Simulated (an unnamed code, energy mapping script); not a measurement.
# RbGdO2: J from the energies of magnetic orders, part 2 of 2

Aim: the exchange couplings of RbGdO2 from the energies of a few collinear orders, and the ordering temperature that they give.

PBE with U = 6 eV on Gd f, ortho-atomic projectors; plane waves, U on orthogonalised atomic orbitals unless named otherwise, collinear spin, no spin–orbit coupling.

So far. Step 4 (Parallel start in cell A (8 atoms)): The run ends ferromagnetic.

### Step 5. Order 2: compensated +−, cell A of 8 atoms

This order reverses 4 of the 6 neighbours at 3.55 Å, counted for an average magnetic atom.

input.yaml reads:

```yaml
crystal:
  lattice:
    - [-3.548, 0.0, 0.0]
    - [0.0, 6.145316266, 0.0]
    - [1.774, -1.024219378, -6.526666667]
  atoms:
    - { symbol: Rb, position: [0.0, 0.0, 0.0] }
    - { symbol: Rb, position: [0.5, 0.5, 0.0] }
    - { symbol: Gd, position: [0.25, 0.75, 0.5], spin: 7.0 }
    - { symbol: Gd, position: [0.75, 0.25, 0.5], spin: -7.0 }
    - { symbol: O, position: [0.67, 0.89, 0.34] }
    - { symbol: O, position: [0.17, 0.39, 0.34] }
    - { symbol: O, position: [0.83, 0.61, 0.66] }
    - { symbol: O, position: [0.33, 0.11, 0.66] }
magnetization:
  spin_polarized: true
kpoints:
  mp_grid: { grid: [6, 3, 6] }
hamiltonian:
  xc: pbe
  hubbard:
    sites:
      - { species: Gd, l: f, u_eff: 6.0 }
      - { site: 2, l: f, u_eff: 6.0, starting_ns: [{ spin: up, occupation_matrix: gd2_major }, { spin: down, occupation_matrix: gd2_minor }] }
      - { site: 3, l: f, u_eff: 6.0, starting_ns: [{ spin: up, occupation_matrix: gd2_minor }, { spin: down, occupation_matrix: gd2_major }] }
    projectors: ortho-atomic
    occupation_matrices:
      gd2_major:
        matrix:
          - [0.999, 0.0, 0.0, 0.0, 0.0, 0.0, 0.0]
          - [0.0, 0.999, 0.0, 0.0, 0.0, 0.0, 0.0]
          - [0.0, 0.0, 0.999, 0.0, 0.0, 0.0, 0.0]
          - [0.0, 0.0, 0.0, 0.999, 0.0, 0.0, 0.0]
          - [0.0, 0.0, 0.0, 0.0, 0.999, 0.0, 0.0]
          - [0.0, 0.0, 0.0, 0.0, 0.0, 0.999, 0.0]
          - [0.0, 0.0, 0.0, 0.0, 0.0, 0.0, 0.999]
      gd2_minor:
        matrix:
          - [0.01, 0.0, 0.0, 0.0, 0.0, 0.0, 0.012]
          - [0.0, 0.006, 0.0, 0.0, -0.002, 0.0, 0.0]
          - [0.0, 0.0, 0.006, -0.002, 0.0, 0.0, 0.0]
          - [0.0, 0.0, -0.002, 0.014, 0.0, 0.0, 0.0]
          - [0.0, -0.002, 0.0, 0.0, 0.014, 0.0, 0.0]
          - [0.0, 0.0, 0.0, 0.0, 0.0, 0.008, 0.0]
          - [0.012, 0.0, 0.0, 0.0, 0.0, 0.0, 0.017]
scf:
  occupations: { method: fermi_dirac, width: 0.05 }
output:
  eigenvalues: true
  write_density: true
  write_potential: true
  elf: true
  volumetric_format: npy
```

Launch:

```console
$ dft run input.yaml --threads 4 --pin off --max-ram 8192MiB --backend cpu --events-out ev --progress --plain --runs-dir out
```

Numbers of over 12 decimals in the logs are rounded to 6 here.

The log of the run:

```text
[...]
Crystal: 8 atoms, lattice volume = 142.305 Å³
Basis set: ecut = 420 eV, 2783 PW (Γ)
Bands: 56, of which v1, the nominal top of the filled ones, is band 39 counted from 1 (38 counted from 0)
Symmetry: 4 space group operations
[...]
k-points: 34 of 108
[...]
Starting moments: Σ|m| = 14 μB on 2 of 8 sites
Starting magnetic order: antiferromagnet; a translation exchanges its spin sublattices: spin-degenerate at every k-point
[...]
the translation (0.5, 0.5, 0) carries every atom to within crystal.symmetry.tolerance of an atom of its element with the starting moment reversed, but both spin channels are solved: the dense FFT box has an odd point count along it
SCF iter   1: F=—  HF=-27479.212582 eV  |F-HF|=—  |Δ(HF+E_count)|=         —  Δρ=4.32e-2 (↑4.32e-2 ↓4.32e-2)  dr2=4.39e0  dr2_m=9.73e-1  M=0.000 μB ∫|m|=14.136 μB  β_m=1.00  ethr=3.10e-3  ⟨swp⟩=7.1  Hψ=16438  notcnv=0  defer=78
[...]
SCF iter  13: F=-27478.913897 eV  HF=-27478.913897 eV  |F-HF|=1.61e-9  |Δ(HF+E_count)|=   3.33e-8  Δρ=4.18e-7 (↑4.18e-7 ↓4.18e-7)  dr2=1.25e-9  dr2_m=1.45e-12  M=0.000 μB ∫|m|=14.163 μB  ethr=2.49e-11  ⟨swp⟩=1.2  Hψ=9332  notcnv=0
SCF 1 converged in 13 iterations: F = -27478.913897 eV  dr2 = 1.25e-9
[...]
SCF converged after 13 iterations
[...]
Magnetization: 0.0000 μB (39.0000 up, 39.0000 down)
Absolute magnetization: 14.1643 μB (∫|ρ↑−ρ↓|, with the PAW one-centre terms)
[...]
Per-site moments (μB) at R_I (Å): [(8.867583364685562e-10, 1.245747), (8.867577672941353e-10, 1.245747), (6.845908, 0.948445), (-6.845908, 0.948445), (-0.00892308, 0.948445), (0.00892306, 0.948445), (-0.00892308, 0.948445), (0.00892306, 0.948445)]
Free energy (F): -27478.913897 eV
[...]
Internal energy: -27478.913897 eV  (E = F + TS)
E sigma→0 (E₀):  -27478.913897 eV
Fermi energy:    10.589586 eV
[...]
--- Specified on-site occupations, and those of the state reported ---
  electrons in the specified blocks: 14.1360 specified, 14.1339 found
[...]
--- Band table (eV; the first three rows and the last of 68) ---
  k-point 0 ↑: bands = [... 35 lower, 8.5964, 8.7070, 8.9813, 8.9945, 12.0573, 13.0978, 13.9382, 14.2465, ... 13 higher]
  k-point 1 ↑: bands = [... 35 lower, 8.6191, 8.6345, 8.9679, 8.9823, 12.2044, 12.7523, 14.1531, 14.4624, ... 13 higher]
  k-point 2 ↑: bands = [... 35 lower, 8.6611, 8.7267, 8.9424, 8.9590, 12.3595, 12.4732, 14.3064, 14.7431, ... 13 higher]
  k-point 33 ↓: bands = [... 35 lower, 8.4743, 8.5578, 8.6046, 8.7141, 12.6224, 12.8259, 14.6129, 14.8206, ... 13 higher]
Occupation matrices written to <dir>
```

Elapsed: 15 s, on 4 threads of Arm Neoverse V1, shared host; peak memory 0.91 GiB; 60 s of CPU time.

Spin moment in the sphere by atom:

```tsv
atom	spin moment in the sphere (μB)
Rb1	0.00
Rb2	0.00
Gd3	6.85
Gd4	-6.85
O5	-0.01
O6	0.01
O7	-0.01
O8	0.01
```

The run ends antiferromagnetic, 2.14 meV a magnetic atom below the parallel order of its cell.

Spin density in the ab plane at fractional z = 0.000, with atoms of Rb within 0.2 Å of it.

Ten even steps from '0' (-1.60 × 1e-4 e/Å³) to '9' (1.58 × 1e-4 e/Å³), each cell a mean:
```
97434555554347
96334566654347
75334566654336
54445566654444
54445566655445
55555555555555
66554455544556
66544445444556
66543356533466
66543479633456
55543479743455
55544555544555
44456520356544
33456520366543
33456642466543
33455554555543
33445554555443
44444444444444
44554433344554
45554433345555
34665433345664
03665433345652
02565444445652
44555444445554
```
Columns run along a (3.5 Å), rows up along b (6.1 Å). Atoms in or near the plane, at fractional coordinates: Rb at (0.00, 0.00), Rb at (0.50, 0.50).

ELF in the ab plane at fractional z = 0.000, with atoms of Rb within 0.2 Å of it. It is the smooth field of the valence electrons, not physical close to the nuclei.

Values, 24 rows by 14 columns, each cell a mean:
```
0.20 0.46 0.78 0.86 0.77 0.43 0.08 0.02 0.14 0.52 0.81 0.86 0.74 0.39
0.66 0.76 0.85 0.85 0.69 0.33 0.06 0.02 0.09 0.41 0.75 0.86 0.84 0.74
0.86 0.87 0.86 0.78 0.51 0.19 0.03 0.01 0.05 0.24 0.60 0.81 0.86 0.86
0.82 0.80 0.72 0.51 0.22 0.06 0.02 0.01 0.02 0.07 0.28 0.58 0.74 0.81
0.55 0.49 0.34 0.15 0.04 0.01 0.01 0.01 0.01 0.02 0.06 0.19 0.37 0.51
0.17 0.13 0.07 0.02 0.02 0.04 0.08 0.10 0.07 0.03 0.02 0.03 0.08 0.14
0.02 0.02 0.01 0.03 0.12 0.27 0.40 0.45 0.38 0.24 0.09 0.02 0.02 0.02
0.01 0.01 0.06 0.23 0.51 0.70 0.79 0.80 0.78 0.68 0.45 0.17 0.04 0.01
0.01 0.04 0.19 0.53 0.77 0.85 0.87 0.86 0.86 0.84 0.73 0.44 0.15 0.03
0.01 0.08 0.37 0.72 0.86 0.86 0.81 0.77 0.82 0.86 0.84 0.65 0.29 0.05
0.02 0.13 0.50 0.81 0.86 0.76 0.45 0.27 0.52 0.79 0.86 0.76 0.42 0.08
0.02 0.15 0.55 0.83 0.85 0.66 0.20 0.03 0.30 0.73 0.86 0.79 0.46 0.09
0.02 0.14 0.52 0.82 0.86 0.73 0.37 0.18 0.45 0.77 0.86 0.77 0.44 0.08
0.02 0.10 0.41 0.76 0.86 0.84 0.74 0.66 0.76 0.85 0.85 0.69 0.34 0.06
0.01 0.04 0.22 0.58 0.80 0.86 0.86 0.86 0.87 0.85 0.76 0.49 0.17 0.03
0.01 0.02 0.07 0.29 0.58 0.74 0.81 0.82 0.80 0.72 0.51 0.22 0.06 0.01
0.01 0.01 0.02 0.07 0.21 0.40 0.54 0.58 0.52 0.37 0.17 0.05 0.02 0.01
0.11 0.08 0.04 0.02 0.02 0.06 0.11 0.14 0.10 0.05 0.02 0.02 0.05 0.09
0.47 0.40 0.27 0.11 0.03 0.02 0.02 0.02 0.02 0.02 0.04 0.14 0.30 0.42
0.78 0.75 0.65 0.42 0.16 0.04 0.01 0.01 0.01 0.05 0.21 0.49 0.67 0.76
0.86 0.86 0.84 0.73 0.44 0.14 0.03 0.01 0.04 0.19 0.53 0.77 0.85 0.87
0.73 0.80 0.86 0.84 0.67 0.31 0.06 0.02 0.09 0.38 0.74 0.86 0.85 0.78
0.29 0.53 0.80 0.86 0.76 0.42 0.08 0.02 0.13 0.50 0.81 0.86 0.76 0.46
0.04 0.29 0.72 0.86 0.79 0.46 0.09 0.02 0.15 0.55 0.83 0.85 0.66 0.20
```
Columns run along a (3.5 Å), rows up along b (6.1 Å). Atoms in or near the plane, at fractional coordinates: Rb at (0.00, 0.00), Rb at (0.50, 0.50).

### Step 6. Mapping onto a Heisenberg model

Each energy difference is a sum of couplings weighted by the pairs that the order reverses. A few near shells are fitted to the differences by least squares. Energies are those extrapolated to zero occupation width, not the free energies F.

The orders that converged (zero: parallel moments in the same cell):

```tsv
order	atoms	energy (meV a magnetic atom)	moments (μB)	moments kept as typed	opposed neighbours at 3.55 Å
parallel	8	0.00	6.85	yes	0
compensated +−	8	-2.14	6.85	yes	4
```

Couplings from the energies, with E = −Σ J e·e over ordered pairs:

```tsv
pair	distance (Å)	neighbours	J (meV)
Gd–Gd	3.55	6	-0.267
```

These orders cannot tell some unfitted shells from fitted ones: the value at 3.55 Å holds J(3.55) + J(6.15); other unfitted shells add to the values wholly or in part. No temperature is drawn.

Limits of this fit: one energy difference fixes this value, which holds the part of every shell that the order reverses.

### Step 7. Results

| Quantity | Value |
| --- | --- |
| lowest order tried | compensated +− |
| largest fitted value (a combination of shells), Gd–Gd at 3.55 Å | -0.267 meV |

What this shows: Of the orders tried, RbGdO2 prefers the order “compensated +−” under PBE+U (6 eV), with 4 of 6 neighbours at 3.55 Å opposed. How the layers stack magnetically is not fixed by these couplings. Orders that were not tried, spirals among them, may lie lower. The largest fitted value is -0.27 meV, at 3.55 Å. It is a combination of shells that these orders cannot split, so neither its size nor its sign can be laid on that pair alone. The orders also reverse pairs at 6.15 and 6.84 Å, which are not fitted, so the fitted values hold their part too. No fitted order reverses the pairs at 7.10 Å, so their coupling is unknown and is set to zero in the model. 1 energy difference fixes 1 coupling with none to spare, so the fit tests nothing. Moments change by under 0.1 % against the parallel run of the same cell, so their size stays put. With a near shell that the orders cannot separate, no temperature is given.

[Logs and program files are shortened in this print: banners, set-up blocks, solver, clock and traceback lines can be left out without a mark of their own.]

[Logs are printed without paths, hosts, clocks, repeated set-up lines and the standing remarks that a program may print on its own settings, such as how far it seeks lower states.]

[Hosts, paths, dates, database ids (printed as entryN), source tags and the programs' standing remarks are cut or masked in the printed files.]

[Where a cell is said to come from a database of computed structures, the database is the Materials Project.]
